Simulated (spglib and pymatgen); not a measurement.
## Na$_{2}$Au in I4/mcm

Space group I4/mcm (No. 140); a = 7.297 Å, b = 7.297 Å, c = 5.617 Å, α = 90.00°, β = 90.00°, γ = 90.00°

```json
[
 {"atom": "Na", "site": "8h", "symmetry": "m.2m", "x": "0.1747", "y": "0.3253", "z": "0.0000"},
 {"atom": "Au", "site": "4a", "symmetry": "422", "x": "0.0000", "y": "0.0000", "z": "0.2500"}
]
```

### Question
Decompose the zone-centre vibrations into irreducible representations and say which are IR or Raman active.

### Answer
Point group 4/mmm, 6 atoms in the primitive cell, 18 modes. Γ = A1g + 2A2g + B1g + B2g + 2Eg + 2A2u + B1u + 3Eu. Acoustic: A2u + Eu. IR active: A2u + 2Eu. Raman active: A1g + B1g + B2g + 2Eg. Silent: 2A2g + B1u. (Labels as in phonopy's character tables, standard setting.)

Coordinates from mp-1363 of the Materials Project (computed, not measured). Analysis: spglib and pymatgen, 0.01 Å.
